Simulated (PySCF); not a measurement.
Gas-phase reaction: C₃H₄ (allene) + 3 CH₄ ⇌ 2 C₃H₈

Method: PySCF energies plus ideal-gas RRHO corrections (1 bar). The comparison is the NASA 1993 polynomial table, which mixes measured and estimated data. † marks an energy on the PBE0/def2-TZVP geometry and frequencies; other levels use their own. MP2 freezes the core. 6-31G* has spherical d functions here. All species are closed-shell singlets. MP2 isn't extrapolated to the basis-set limit.

```tsv
level	ΔH°(298 K), kJ
table	-176.5
HF/6-31G*	[?]
MP2/def2-SVP†	-214.0
MP2/def2-TZVPP†	-193.0
PBE/def2-SVP	[?]
PBE/def2-TZVP†	[?]
```

Question: What belongs in the gaps?

Answer: 
- HF/6-31G*, ΔH°(298 K), kJ: -178.0
- PBE/def2-SVP, ΔH°(298 K), kJ: -193.8
- PBE/def2-TZVP†, ΔH°(298 K), kJ: -161.9
